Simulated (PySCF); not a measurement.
Gas-phase reaction: BH + 2 F₂ + BF₂OH → BF₃.H₂O + BF₃

Energies from PySCF, thermal terms from the rigid-rotor harmonic-oscillator model, ideal gas at 1 bar. † marks an energy on the PBE0/def2-TZVP geometry and frequencies; other levels use their own. MP2 and CCSD(T) freeze the core. 6-31G* has spherical d functions here. All species are closed-shell singlets. B3LYP is the form with VWN-RPA correlation. Adducts (BF₃.H₂O) have no counterpoise correction, and HF, PBE, BLYP, B3LYP and PBE0 lack dispersion. BF₂OH, BF₃.H₂O: computed as isolated molecules; such fragments, hydroxides, amides, oligomers or adducts are transient or little studied in the gas. MP2 isn't extrapolated to the basis-set limit. CCSD(T) isn't extrapolated to the basis-set limit.

```csv
level,"ΔH°(298 K), kJ"
B3LYP/6-31G*,-1864
B3LYP/def2-TZVP†,-1866
BLYP/def2-TZVP†,…
CCSD(T)/def2-SVP†,…
MP2/def2-SVP†,…
PBE0/def2-SVP†,-1949
ωB97X-V/def2-TZVP†,-1883
```

### Question
Some entries are withheld; supply them.

### Answer

- BLYP/def2-TZVP†, ΔH°(298 K), kJ: -1793
- CCSD(T)/def2-SVP†, ΔH°(298 K), kJ: -1892
- MP2/def2-SVP†, ΔH°(298 K), kJ: -1993
